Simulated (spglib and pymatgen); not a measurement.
KCr3O8: one structure

Space group C2/m (No. 12); a = 8.540 Å, b = 5.447 Å, c = 7.624 Å, α = γ = 90.00°, β = 95.09°

```tsv
atom	site	symmetry	x	y	z
K	2a	2/m	0.0000	0.0000	0.0000
Cr	2c	2/m	0.5000	0.5000	0.5000
Cr	4i	m	0.1260	0.5000	0.2948
O	4i	m	0.2246	0.0000	0.5534
O	4i	m	0.6829	0.0000	0.0996
O	8j	1	0.0172	0.2478	0.3185
```

Q: Which lines does a powder of this crystal give with Co Kα radiation (λ = 1.79026 Å)?

A: Simulated powder pattern, Co Kα, λ = 1.79026 Å (kinematic, ideal powder, no thermal factors, no anomalous dispersion; the 30 strongest lines at most, above 1 %, up to 2θ = 90°):

| 2θ (°) | I/Imax (%) | hkl |
|---|---|---|
| 13.54 | 82 | (001) |
| 24.30 | 40 | (200) |
| 25.78 | 78 | (-1 1 1) |
| 26.82 | 28 | (-2 0 1) |
| 26.92 | 49 | (111) |
| 28.98 | 56 | (201) |
| 34.77 | 100 | (-1 1 2) |
| 36.50 | 38 | (112) |
| 38.38 | 43 | (020) |
| 41.42 | 9.0 | (003) |
| 41.70 | 59 | (310) |
| 46.61 | 6.2 | (-1 1 3) |
| 47.44 | 18 | (-2 2 1) |
| 47.72 | 7.0 | (022) |
| 50.59 | 7.5 | (203) |
| 55.49 | 10 | (222) |
| 57.57 | 9.3 | (-3 1 3) |
| 59.86 | 14 | (-2 0 4) |
| 60.05 | 13 | (402) |
| 62.51 | 7.6 | (114) |
| 66.90 | 9.9 | (510) |
| 67.09 | 14 | (-1 3 2) |
| 69.29 | 16 | (-4 2 2) |
| 69.97 | 7.4 | (511) |
| 71.67 | 9.9 | (330) |
| 73.38 | 13 | (-2 2 4) |
| 73.55 | 17 | (422) |
| 75.57 | 8.9 | (314) |
| 82.20 | 9.6 | (040) |
| 87.95 | 10 | (-5 1 4) |

The structure is the DFT-relaxed one (GGA, GGA+U or r2SCAN) of Materials Project entry mp-19335. By spglib and pymatgen, symprec 0.01 Å.
